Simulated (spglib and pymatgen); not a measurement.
# CoSeS: a form to analyse

This cell was written in a non-standard basis with a shifted origin.

```
CoSeS
1.0
    3.20524     9.27298     0.35324
   -1.82748     4.22256    -3.31046
   -7.18329     2.57640    -2.45360
Co S Se
4 4 4
Direct
  0.12413   0.91481   0.35101
  0.60609   0.43285   0.33297
  0.10609   0.96893   0.81493
  0.62413   0.41481   0.83297
  0.99486   0.43285   0.33297
  0.73536   0.69235   0.57347
  0.49486   0.41385   0.59247
  0.23536   0.19235   0.83297
  0.49170   0.17967   0.08615
  0.23852   0.43285   0.33297
  0.99170   0.67967   0.83297
  0.73852   0.43921   0.07979
```

Task: Determine the space group and list the independent atoms.

Result: Cubic, point group 23, Pearson symbol cP12; the primitive cell holds 12 atoms. Sites, in one of the equivalent choices of origin:

Space group P2₁3 (No. 198); a = 5.6682 Å, b = 5.6682 Å, c = 5.6682 Å, α = 90.00°, β = 90.00°, γ = 90.00°

```tsv
atom	site	symmetry	x	y	z
Co	4a	.3.	0.0090	0.0090	0.0090
Se	4a	.3.	0.3766	0.3766	0.3766
S	4a	.3.	0.6202	0.6202	0.6202
```

Coordinates from mp-1226030 of the Materials Project (computed, not measured). By spglib and pymatgen, symprec 0.01 Å.
